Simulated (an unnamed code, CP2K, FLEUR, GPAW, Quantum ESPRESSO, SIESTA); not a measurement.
# One structure in several programs: NbRu (P1, 2 atoms in the cell)

Self-consistent single point, at a second geometry (lattice scaled by 0.98). First geometry:

```yaml
crystal:
  lattice:
    - [3.18649, 0.00000, 0.00000]
    - [0.00000, 3.18649, 0.00000]
    - [0.00000, 0.00000, 3.18649]
  atoms:
    - { symbol: Nb, position: [0.98809, 0.01268, 0.00951] }
    - { symbol: Ru, position: [0.51191, 0.48732, 0.49049] }
```

Shared settings, as the unnamed code writes them: kpoints.mp_grid.grid = 8 8 8; scf.occupations.method = gaussian; scf.occupations.width = 0.136 eV. Potentials and cutoffs stand in the table.

```json
[
 {"code": "GPAW", "model": "LDA (Perdew-Wang 92), GPAW PAW datasets LDA (gpaw-data 1.0.1)", "ΔF from the first geometry (meV/atom)": "-47.6", "pressure (GPa)": "-0.94", "largest force (eV/Å)": "0.366", "cutoff": "600 eV"},
 {"code": "CP2K", "model": "LDA (Pade form), GPW, DZVP-MOLOPT-SR-GTH basis, GTH-PADE potentials (GTH_POTENTIALS)", "ΔF from the first geometry (meV/atom)": "-94.5", "pressure (GPa)": "-8.33", "largest force (eV/Å)": "0.334", "cutoff": "grid 500 Ry"},
 {"code": "FLEUR", "model": "LDA (Perdew-Zunger), all-electron FLAPW (FLEUR), scalar-relativistic valence", "ΔF from the first geometry (meV/atom)": "–", "pressure (GPa)": "–", "largest force (eV/Å)": "0.440", "cutoff": "Kmax 4 1/bohr"},
 {"code": "Quantum ESPRESSO", "model": "LDA (PZ), GBRV 1.5 ultrasoft (LDA) pseudopotentials", "ΔF from the first geometry (meV/atom)": "-42.1", "pressure (GPa)": "0.23", "largest force (eV/Å)": "0.404", "cutoff": "40 Ry"},
 {"code": "SIESTA", "model": "LDA PW92, numerical atomic orbitals TZP, PseudoDojo LDA standard norm-conserving potentials (rewritten from UPF to PSML)", "ΔF from the first geometry (meV/atom)": "-48.0", "pressure (GPa)": "-0.27", "largest force (eV/Å)": "0.498", "cutoff": "grid 400 Ry"},
 {"code": "unnamed code", "model": "LDA (PW92), PAW files made with PBE", "ΔF from the first geometry (meV/atom)": "-41.6", "pressure (GPa)": "0.34", "largest force (eV/Å)": "0.401", "cutoff": "420 eV"}
]
```

A dash marks a value that a program does not give, or that is left out as unsure.

On the unnamed code's run: spin polarisation is off.

The spread over the programs that give each value: ΔF from the first geometry within 52.9 meV/atom; pressure within 8.67 GPa; largest force within 0.164 eV/Å.

CP2K and SIESTA use small atom-centred bases, whose incompleteness enters pressures, forces and empty levels differently from a plane-wave cutoff. FLEUR treats all electrons, but the usual bases taken here (sphere radii, linearisation, local orbitals, empty states) were not tested for convergence, so the values are no reference for the others. The unnamed code's pressure is given at a fixed set of plane waves, as the other plane-wave codes print theirs; with its correction for the finite basis it is 0.46 GPa. The same LDA comes in different parametrisations, which differ slightly. In the pressure, GPAW (by 1.17) and CP2K (by 8.56) lie more than 1 GPa from the median of the plane-wave programs. In the force vectors, SIESTA (by 0.098) lies more than 0.08 eV/Å from the median of the plane-wave programs.

The starting cell comes from a database of computed structures (which also holds hypothetical and non-ambient phases and stackings), without a prior relaxation at this level. Its atoms were displaced at random from the sites of space group no. 221. For this run, on top of that: lattice scaled by 0.98.

Left out of this page: Elk (not drawn, or without a comparable value).

Keys are those of the unnamed code.
